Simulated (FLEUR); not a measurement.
Input and output of a self-consistent single point for SiC (P6_3mc, 4 atoms in the cell) (FLEUR).

Computed with LDA (Perdew-Zunger), all-electron FLAPW (FLEUR), scalar-relativistic valence.

```
CELL_PARAMETERS angstrom
      3.02065     0.00000     0.00000
     -1.51032     2.61596     0.00000
      0.00000     0.00000     4.95847
ATOMIC_POSITIONS crystal
  Si 0.33333 0.66667 0.49960
  Si 0.66667 0.33333 0.99960
  C  0.33333 0.66667 0.87540
  C  0.66667 0.33333 0.37540
```

Reference input (self-consistent single point, DFT, PBE, all-electron FLAPW (FLEUR), scalar-relativistic valence): Kmax = 4.6 1/bohr; GmaxXC = 13.8 1/bohr; xcFunctional = pbe; jspins = 1; l_soc = F; mode = hist; fermiSmearingEnergy = 0.0001 Htr; mesh (inpgen div1-3) = 13 13 7; inpgen gamma flag = false; Gmax = 13.8 1/bohr; numbands = 0; maxIterBroyd = 15. This run's input differs from it in these lines:

```diff
@@ -16,2 +16,3 @@
 &comp jspins=1 /
+&exco xctyp='pz' /
 &kpt div1=13 div2=13 div3=7 /
@@ -28,3 +29,3 @@
       <coreElectrons ctail="T" frcor="F" kcrel="0" coretail_lmax="0"/>
-      <xcFunctional name="pbe" relativisticCorrections="F"/>
+      <xcFunctional name="pz" relativisticCorrections="F"/>
       <magnetism jspins="1"/>
```

Output, abridged:

```
 Iteration:     1   Distance:      26.32081656 me/bohr^3
 Iteration:     2   Distance:      23.49630575 me/bohr^3
 Iteration:     3   Distance:       8.57528684 me/bohr^3
 Iteration:     4   Distance:       4.98356648 me/bohr^3
 Iteration:     5   Distance:       1.08804354 me/bohr^3
   [... 6 lines left out ...]
 Iteration:    12   Distance:       0.00011788 me/bohr^3
 Iteration:    13   Distance:       0.00005022 me/bohr^3
 Iteration:    14   Distance:       0.00003282 me/bohr^3
 Iteration:    15   Distance:       0.00000114 me/bohr^3
 Reset of history
 Run finished successfully
 Stop message:
   Structural relaxation: new displacements generated

[file out, last iteration]
             iter=     16
[...]
          total density-effective poten   -1.0015154314E+03
          total charge density-energy d   -5.0139356702E+01
 Updated energy parameters for spin:           1
[...]
 fermi energy and band-weighting factors:

[...]
FERMIE:
          first approx. to ef    (T=0)  :   0.351811 htr   (energy of the highest occ. eigenvalue)
          number of occ. states  (T=0)  :        672
          first approx. to seigv (T=0)  :   2.006573 htr
          sum of weights of occ. states :   8.000000
          sum of semicore charge        :   0.000000 e
FERHIS:  Fermi-Energy by histogram:
          bandgap                     :   0.079539 htr
   [... lines left out ...]
          charge neutrality (T=0)     :   0.000000    (zero if the highest occ. eigenvalue is "entirely" occupied)
 Direct bandgap for spin            1 :   0.14744956656261321       Htr
 ---->    free energy=                      -653.7395568535 htr
   [... lines left out ...]
      extrapolation for T->0
 ---->    total electron energy=            -653.7395568535 htr
 ***** TOTAL FORCES ON ATOMS *****
 TOTAL FORCE FOR ATOM TYPE=  1  X=  2.854   Y= -1.648   Z=  4.681
                       FX_TOT= 0.000000 FY_TOT= 0.000000 FZ_TOT= 0.000207
 TOTAL FORCE FOR ATOM TYPE=  2  X=  2.854   Y= -1.648   Z= -1.168
                       FX_TOT= 0.000000 FY_TOT= 0.000000 FZ_TOT=-0.000205
```

The run converged in 15 iterations. FLEUR gives forces in its relaxation mode, with a further iteration, so its stop message speaks of a relaxation. Against the reference run the gap on the mesh goes from 2.280 to 2.164 eV.

The starting cell comes from a database of computed structures (which also holds hypothetical and non-ambient phases and stackings), without a prior relaxation at this level. Its lattice was rescaled by a random factor within 2.5 % of one. Values depend on the basis (sphere radii, cutoffs, local orbitals), which need not be converged.

Cost on one core of a shared machine: roughly 3 min.
